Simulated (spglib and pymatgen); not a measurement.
Space group C2/m (No. 12); a = 11.2397 Å, b = 4.0909 Å, c = 7.2344 Å, α = γ = 90.00°, β = 127.97°

```tsv
atom	site	symmetry	x	y	z
Pr	4i	m	0.0712	0.5000	0.3047
Si	4i	m	0.1524	0.0000	0.7035
Re	4i	m	0.2030	0.0000	0.0873
C	2a	2/m	0.0000	0.0000	0.0000
```

Q: Generate every atomic position in the conventional cell.

A: 14 atoms, in fractional coordinates:

| atom | x | y | z |
|---|---|---|---|
| Pr | 0.0712 | 0.5000 | 0.3047 |
| Pr | 0.4288 | 0.0000 | 0.6953 |
| Pr | 0.5712 | 0.0000 | 0.3047 |
| Pr | 0.9288 | 0.5000 | 0.6953 |
| Si | 0.1524 | 0.0000 | 0.7035 |
| Si | 0.3476 | 0.5000 | 0.2965 |
| Si | 0.6524 | 0.5000 | 0.7035 |
| Si | 0.8476 | 0.0000 | 0.2965 |
| Re | 0.2030 | 0.0000 | 0.0873 |
| Re | 0.2970 | 0.5000 | 0.9127 |
| Re | 0.7030 | 0.5000 | 0.0873 |
| Re | 0.7970 | 0.0000 | 0.9127 |
| C | 0.0000 | 0.0000 | 0.0000 |
| C | 0.5000 | 0.5000 | 0.0000 |

The structure is the DFT-relaxed one (GGA, GGA+U or r2SCAN) of Materials Project entry mp-1025384. Worked out with spglib and pymatgen to 0.01 Å.
